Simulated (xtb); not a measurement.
Cl3Gd, multiplicity 8, geometry from GFN2-xTB (such geometries of metal compounds can be far from the true shape) (GFN-xTB holds the 4f electrons in the core, so unpaired electrons go into valence orbitals and the state isn't the physical one). Base run: GFN0-xTB (xtb).

Geometry (Å):
```xyz
4

Gd     0.2823    -0.0490    -0.0548
Cl     2.6927    -0.5629    -0.5878
Cl    -1.7990    -0.3503     1.4510
Cl    -1.9565     1.0977    -0.6570
```
Charge 0, spin multiplicity 8.
All else is at xtb's defaults.
Base energy -13.75160 Eh.

The base run was repeated with changes; each row names its change, and settings that it needs were set with it.

```json
[
 {"change": "base", "ΔE vs base (kcal/mol)": "0.000"},
 {"change": "etemp = 1000", "ΔE vs base (kcal/mol)": "-3.89"},
 {"change": "etemp = 3000", "ΔE vs base (kcal/mol)": "-24.01"},
 {"change": "etemp = 10", "ΔE vs base (kcal/mol)": "0.228"},
 {"change": "acc = 0.0001", "ΔE vs base (kcal/mol)": "0.000"}
]
```
